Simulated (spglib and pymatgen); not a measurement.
An unreduced description of a crystal follows.

```cif
data_La4Rh4Sb4
_chemical_formula_sum 'La4 Rh4 Sb4'
_space_group_name_H-M_alt 'P 1'
_space_group_IT_number 1
_cell_length_a 10.97226
_cell_length_b 11.93091
_cell_length_c 7.59621
_cell_angle_alpha 129.545
_cell_angle_beta 46.187
_cell_angle_gamma 87.817
loop_
_space_group_symop_operation_xyz
  'x, y, z'
loop_
_atom_site_label
_atom_site_type_symbol
_atom_site_fract_x
_atom_site_fract_y
_atom_site_fract_z
_atom_site_occupancy
La1 La 0.45725 0.08804 0.58466 1
La2 La 0.56321 0.08804 0.97870 1
La3 La 0.45725 0.58804 0.55004 1
La4 La 0.56321 0.58804 0.94408 1
Rh1 Rh 0.84636 0.08804 0.98457 1
Rh2 Rh 0.17410 0.08804 0.15683 1
Rh3 Rh 0.84636 0.58804 0.37191 1
Rh4 Rh 0.17410 0.58804 0.54417 1
Sb1 Sb 0.84852 0.08804 0.35996 1
Sb2 Sb 0.84852 0.58804 0.99220 1
Sb3 Sb 0.17194 0.58804 0.16878 1
Sb4 Sb 0.17194 0.08804 0.53654 1
```

### Question
Determine the space group and list the independent atoms.

### Answer
Orthorhombic, point group mmm, Pearson symbol oP12; the primitive cell holds 12 atoms. Sites, in one of the equivalent choices of origin:

Space group Pnma (No. 62); a = 7.5962 Å, b = 4.6857 Å, c = 7.9176 Å, α = β = γ = 90.00°

| atom | site | symmetry | x | y | z |
|---|---|---|---|---|---|
| La | 4c | .m. | 0.0173 | 0.2500 | 0.6970 |
| Sb | 4c | .m. | 0.1839 | 0.2500 | 0.0883 |
| Rh | 4c | .m. | 0.3063 | 0.2500 | 0.4139 |

Structure: Materials Project mp-1211458, relaxed with DFT. (spglib and pymatgen; tolerance 0.01 Å.)
